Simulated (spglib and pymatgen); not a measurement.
```cif
data_Cs8Mn12Se16
_chemical_formula_sum 'Cs8 Mn12 Se16'
_space_group_name_H-M_alt 'Ibam'
_space_group_IT_number 72
_space_group_name_Hall '-I 2 2c'
_cell_length_a 6.28158
_cell_length_b 12.14720
_cell_length_c 14.62692
_cell_angle_alpha 90.000
_cell_angle_beta 90.000
_cell_angle_gamma 90.000
loop_
_atom_site_label
_atom_site_type_symbol
_atom_site_symmetry_multiplicity
_atom_site_Wyckoff_symbol
_atom_site_fract_x
_atom_site_fract_y
_atom_site_fract_z
_atom_site_occupancy
Cs1 Cs 8 j 0.23228 0.11995 0.00000 1
Mn1 Mn 8 g 0.00000 0.22929 0.25000 1
Mn2 Mn 4 b 0.00000 0.50000 0.25000 1
Se1 Se 16 k 0.22123 0.36664 0.15103 1
```

What layers does a cut along (001) meet, and what is the surface unit cell?

Surface mesh 6.282 Å × 12.147 Å, angle 90.0°, area 76.30 Å². The stacking repeats (up to a lateral shift) every 7.313 Å. Layers (atoms within 0.1 Å grouped), per mesh:

| layer | height (Å) | atoms | formal charge | gap to next (Å) |
|---|---|---|---|---|
| 1 | 0.00 | Se4 | -8 | 1.45 |
| 2 | 1.45 | Mn6 | +12 | 1.45 |
| 3 | 2.90 | Se4 | -8 | 2.21 |
| 4 | 5.10 | Cs4 | +4 | 2.21 |

With formal charges Cs +1, Mn +2, Se -2: every repeat unit of whole layers carries a dipole, Tasker type III (polar); the ideal cut needs charge compensation.

Coordinates from mp-3704 of the Materials Project (computed, not measured). By spglib and pymatgen, symprec 0.01 Å.
